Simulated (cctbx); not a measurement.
# A disordered crystal of nominal Mn2Cr3IrO12

Cell a = 4.9450 Å, b = 8.5340 Å, c = 9.6120 Å, α = 90.00°, β = 90.64°, γ = 90.00°; space group C2/m (no. 12); nominal formula Mn2Cr3IrO12.

The data are simulated with cctbx, not measured: Cu Kα, λ = 1.54184 Å, to d = 0.83 Å, 50 % of the full sphere, strongest reflection 5000 counts, noise from counting, a 1.5 % proportional error and a noise floor of 4 counts (s.d.); no absorption.

With every site full:

```text
Rint 0.033, 360 unique reflections to 0.83 A
cycle     R1     wR2    GooF  max shift (A)
   1  0.0605  0.1307   3.311   0.01268
   2  0.0173  0.0382   0.968   0.00001
final R1 0.0173 wR2 0.0382 GooF 0.968  parameters 48  data/parameter 7.5
atom        x        y        z      Ueq    occ   su(xyz)  su(Uiso or U11)
Ir1    0.00000  0.00000  0.00000   0.0133  1.000  0.00000  0.0002
Mn1    0.50000  0.83572  0.00000   0.0115  1.000  0.00011  0.0005
Cr2    0.50000  0.66336  0.50000   0.0171  1.000  0.00012  0.0006
Cr3    0.50000  0.00000  0.50000   0.0189  1.000  0.00000  0.0009
O1     0.83417  0.16249  0.89877   0.0219  1.000  0.00079  0.0021
O2     0.68698  0.83158  0.39949   0.0265  1.000  0.00082  0.0022
O3     0.82549  0.00000  0.59900   0.0193  1.000  0.00100  0.0026
O4     0.66555  0.00000  0.09735   0.0317  1.000  0.00114  0.0031
difference map: max 0.52 min -0.49 rms 0.15
Q1    0.0876  0.0719  0.7765    8    0.54  1.82 A from O4
Q2    0.2012  0.0000  0.6914    4    0.50  1.77 A from O2
Q3    0.1283  0.3263  0.8204    8    0.43  1.26 A from O1
Q4    0.1463  0.5000  0.9679    4    0.43  1.25 A from O4
Q5    0.0921  0.5000  0.2678    4    0.43  1.68 A from O4
Q6    0.1433  0.2178  0.8242    8    0.42  1.56 A from O1
```

With the occupancies of the suspect sites free, each still typed as its main element:

```text
Rint 0.033, 360 unique reflections to 0.83 A
cycle     R1     wR2    GooF  max shift (A)
   1  0.0451  0.1069   2.718   0.00051
   2  0.0172  0.0381   0.967   0.00009
final R1 0.0172 wR2 0.0380 GooF 0.967  parameters 50  data/parameter 7.2
atom        x        y        z      Ueq    occ   su(xyz)  su(Uiso or U11)
Ir1    0.00000  0.00000  0.00000   0.0133  1.000  0.00000  0.0002
Mn1    0.50000  0.83572  0.00000   0.0112  0.994  0.00011  0.0006
Cr2    0.50000  0.66336  0.50000   0.0174  1.006  0.00012  0.0007
Cr3    0.50000  0.00000  0.50000   0.0189  1.000  0.00000  0.0009
O1     0.83420  0.16248  0.89879   0.0219  1.000  0.00079  0.0021
O2     0.68702  0.83159  0.39947   0.0266  1.000  0.00083  0.0022
O3     0.82537  0.00000  0.59901   0.0194  1.000  0.00101  0.0026
O4     0.66546  0.00000  0.09735   0.0317  1.000  0.00114  0.0031
su of occupancy Mn1: 0.006
su of occupancy Cr2: 0.006
difference map: max 0.52 min -0.48 rms 0.15
Q1    0.0867  0.0712  0.7765    8    0.54  1.82 A from O4
Q2    0.2015  0.0000  0.6915    4    0.50  1.77 A from O2
Q3    0.1466  0.5000  0.9681    4    0.44  1.24 A from O4
Q4    0.1273  0.3271  0.8208    8    0.43  1.26 A from O1
Q5    0.0927  0.5000  0.2681    4    0.43  1.68 A from O4
Q6    0.1424  0.2170  0.8238    8    0.42  1.57 A from O1
```

**Question.** What is the disorder?

X-rays count electrons. Mn1 refines to 0.994(0.006), or 24.9 electrons; the site truly holds 0.7 Mn and 0.3 Cr, 24.7 electrons, which is 0.988 of Mn; Cr2 refines to 1.006(0.006), or 24.1 electrons; the site truly holds 0.7 Cr and 0.3 Mn, 24.3 electrons, which is 1.012 of Cr. All are within 3 s.u. of full, so these data don't show the disorder. Occupancy correlates with U and the scale, and the two elements' form factors differ in shape, so the match is approximate.

Freeing them takes R1 from 0.0173 to 0.0172 and GooF from 0.97 to 0.97.

This is a model crystal, built by substitution and not relaxed, with assumed displacement parameters.

Run times and hardware (cctbx, Mn2Cr3IrO12), all on 1 thread of Arm Neoverse V2, shared host:

| run | wall time |
| --- | --- |
| refinement (altered settings) | 0.42 s |
| refinement | 0.47 s |

[Middle refinement cycles are left out of these outputs.]

[Logs are printed without paths, hosts, clocks, repeated set-up lines and the standing remarks that a program may print on its own settings, such as how far it seeks lower states.]
